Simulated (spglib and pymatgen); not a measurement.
Film: Ni2Sn4Au, R-3m, hexagonal axes (No. 166), a = b = 4.2393 Å, c = 26.6234 Å, α = β = 90.00°, γ = 120.00°.

Substrate: MgO, Fm-3m (No. 225), a = b = c = 4.1940 Å, α = β = γ = 90.00°; face (001).

Task: How well do low-index faces of Ni2Sn4Au match MgO (001)? Give a small common cell within about 3 % in length and 1 % in angle.

Result: One answer among several that fit: lattice matching after Zur and McGill, cells up to 250 Å², about 3 % in length and 1 % in angle, strain as put on the film; geometry alone, chemistry at the interface ignored.

| film face | film meshes | substrate meshes | area (Å²) | side 1 (Å) | side 2 (Å) | angle (°) | strain 1 (%) | strain 2 (%) |
|---|---|---|---|---|---|---|---|---|
| (001) | 5 | 9 | 79.2 | 4.19 | 18.99 | 83.7 | -1.1 | +2.8 |
| (100) | 2 | 26 | 228.7 | 4.19 | 54.52 | 90.0 | -1.1 | +2.4 |
| (110) | none | – | – | – | – | – | – | – |
| (012) | 4 | 18 | 158.3 | 4.19 | 37.75 | 90.0 | -1.1 | +2.5 |

MgO: Coordinates from mp-1265 of the Materials Project (computed, not measured).

Coordinates from mp-568925 of the Materials Project (computed, not measured). Analysis: spglib and pymatgen, 0.01 Å.
